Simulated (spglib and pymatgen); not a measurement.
A powder of Y2Mo2O7 is cubic.

Simulated powder pattern, Cu Kα, λ = 1.54184 Å (kinematic, ideal powder, no thermal factors, no anomalous dispersion; the 18 strongest lines at most, above 1 %, up to 2θ = 90°):

```json
[
 {"2θ (°)": "28.40", "I/Imax (%)": "1.5"},
 {"2θ (°)": "29.69", "I/Imax (%)": "100"},
 {"2θ (°)": "34.42", "I/Imax (%)": "26"},
 {"2θ (°)": "49.46", "I/Imax (%)": "52"},
 {"2θ (°)": "58.76", "I/Imax (%)": "42"},
 {"2θ (°)": "61.65", "I/Imax (%)": "8.4"},
 {"2θ (°)": "72.55", "I/Imax (%)": "7.2"},
 {"2θ (°)": "80.30", "I/Imax (%)": "17"},
 {"2θ (°)": "82.83", "I/Imax (%)": "12"}
]
```

Problem. Index the lines and give the lattice centring and cell parameters.

Solution. With 1/d² = (h² + k² + l²)/a², the values of sin²θ stand in the ratios 11 : 12 : 16 : 32 : 44 : 48 : 64 : 76 : 80. Centring F, a = 10.4235 Å, b = 10.4235 Å, c = 10.4235 Å, α = 90.00°, β = 90.00°, γ = 90.00°. Lines: 28.40° (311), 29.69° (222), 34.42° (400), 49.46° (440), 58.76° (622), 61.65° (444), 72.55° (800), 80.30° (662), 82.83° (840). The structure behind the pattern has space group Fd-3m, origin choice 1 (No. 227); the lines alone need not fix it.

Coordinates from mp-18265 of the Materials Project (computed, not measured). Analysis: spglib and pymatgen, 0.01 Å.
